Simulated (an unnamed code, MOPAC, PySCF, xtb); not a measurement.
Dimer: PH3 (SMILES P) (first 4 atoms) with CH3NO (SMILES NC=O); geometry from B3LYP-D3(BJ)/def2-TZVP, rigid monomers moved along the line of their centres of mass till P1···H9 is 2.45 Å.
(charge 0, multiplicity 1):
```xyz
10

P      0.164     0.565    -0.263
H      1.440     0.926    -0.759
H      0.149    -0.699    -0.899
H     -0.547     1.218    -1.298
N     -0.500     0.718     3.106
C      0.271    -0.143     3.808
O      0.234    -0.298     5.009
H     -1.170     1.289     3.595
H     -0.416     0.792     2.103
H      0.961    -0.711     3.157
```

Counterpoise-corrected where a basis set is named; no monomer relaxation. Rows marked so take none.

Rows in 6-31G* carry no dispersion term and start afresh at each structure (6-31G* with six Cartesian d functions). The state reached by AM1 isn't checked.

Codes used: the unnamed code with Gaussian orbitals; MOPAC for AM1 (differences of heats of formation); PySCF for 6-31G* rows; xtb for the GFN methods.

Q: One of these levels gives -233.2 meV for the interaction energy. Name it.
A) HF/6-31G* (no counterpoise)
B) r2SCAN/def2-TZVPPD
C) GFN-FF
D) AM1

A: C, GFN-FF. The others give -50.8 (AM1), 18.9 (HF/6-31G* (no counterpoise)), -75.4 (r2SCAN/def2-TZVPPD)
